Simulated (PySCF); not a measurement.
Gas-phase reaction: SiH + 2 H + F = SiH3F

Energies from PySCF, thermal terms from the rigid-rotor harmonic-oscillator model, ideal gas at 1 bar. 'Table' is the NASA 1993 thermochemical table (part measured, part estimated). After a fit of one offset per element over all species, the range-separated, M06-2X, PBE0/def2-QZVP and CCSD(T)/def2-TZVPP enthalpies, where run, lie to one side of the table for SiH3F (+16 kJ/mol): a fault of the table's entry, another state or a shared error of the levels is possible; this was not checked at source. † marks an energy on the PBE0/def2-TZVP geometry and frequencies; other levels use their own. 6-31G* has spherical d functions here. Open shells (unrestricted): SiH (multiplicity 2, electronic degeneracy 4), H (multiplicity 2), F (multiplicity 2, electronic degeneracy 6); the rest are closed-shell singlets. Spin-orbit splitting is ignored; it lowers the true energy and changes the entropy of SiH, F. B3LYP is the form with VWN-RPA correlation. For this reaction the table lies outside the span of B3LYP, CCSD(T), M06-2X, MP2, PBE0, r2SCAN, ωB97M-V, ωB97X-V in their largest bases here; which side is off was not settled. The harmonic model lacks anharmonicity and excited electronic states, which grow with temperature; levels with a mode under 35 cm⁻¹ are left out. The table's entry may be an old estimate for SiH, SiH3F (not checked at source).

ΔH° and ΔS° at 298 K: table -1269 kJ, -348 J/K; B3LYP/def2-TZVP† -1222 kJ, -350 J/K; BLYP/def2-TZVP† -1211 kJ, -350 J/K; HF/6-31G* -942 kJ, -351 J/K.

Problem. With the heat capacities included, give log10 K at 500, 600, 800, 1200, 1800 K for each.

Solution. 
```
T (K)  table  B3LYP/def2-TZVP†  BLYP/def2-TZVP†  HF/6-31G*
-----  -----  ----------------  ---------------  ---------
500    114.1             109.2            108.0       79.8
600     91.9              87.7             86.8       63.2
800     64.0              60.9             60.2       42.5
1200    36.1              34.0             33.5       21.6
1800    17.4              16.0             15.7        7.7
```
Ten kJ in ΔG° is worth 1.04 decades in K at 500 K and 0.29 at 1800 K. Holding ΔH° and ΔS° at their 298 K values would give 18.6 (table), 17.2 (B3LYP/def2-TZVP†), 16.9 (BLYP/def2-TZVP†) at 1800 K.
